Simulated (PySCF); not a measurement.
Vertical excitations of a molecule C₂H₈O₂Si from PySCF 2.14.0 with TDDFT-PBE/def2-SVPD, as energy in eV (oscillator strength): 6.24 (0.024), 6.68 (0.008), 6.88 (0.006), 7.09 (0.009), 7.23 (0.004), 7.41 (0.023), 7.50 (0.012), 7.75 (0.023), 7.77 (0.019), 7.79 (0.005). Lowest triplet (TDA): 6.04 eV. The structure is a stationary point at r2SCAN-D4/def2-SVP. Other conformers were not sampled.

Q: Pick the molecule that these values belong to.
A) CCO[SiH2]O
B) COCO[SiH3]
C) OC[SiH2]CO
D) C[Si@H](O)CO

A: A, CCO[SiH2]O
